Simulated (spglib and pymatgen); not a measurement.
Space group Pnma (No. 62); a = 11.393 Å, b = 6.471 Å, c = 5.059 Å, α = β = γ = 90.00°

```
atom  site  symmetry       x       y       z
----  ----  --------  ------  ------  ------
Ca      4c       .m.  0.2251  0.2500  0.5113
Co      4a        -1  0.0000  0.0000  0.0000
Ge      4c       .m.  0.4177  0.2500  0.0761
O       4c       .m.  0.0813  0.7500  0.2259
O       8d         1  0.3492  0.0330  0.2309
O       4c       .m.  0.0562  0.2500  0.2507
```

Problem. How many optical modes are there at Γ, of which symmetry, and which show in IR and Raman spectra?

Solution. Point group mmm, 28 atoms in the primitive cell, 84 modes. Γ = 11Ag + 7B1g + 11B2g + 7B3g + 10Au + 14B1u + 10B2u + 14B3u. Acoustic: B1u + B2u + B3u. IR active: 13B1u + 9B2u + 13B3u. Raman active: 11Ag + 7B1g + 11B2g + 7B3g. Silent: 10Au. (Labels as in phonopy's character tables, standard setting.)

Coordinates from mp-1213999 of the Materials Project (computed, not measured). (spglib and pymatgen; tolerance 0.01 Å.)
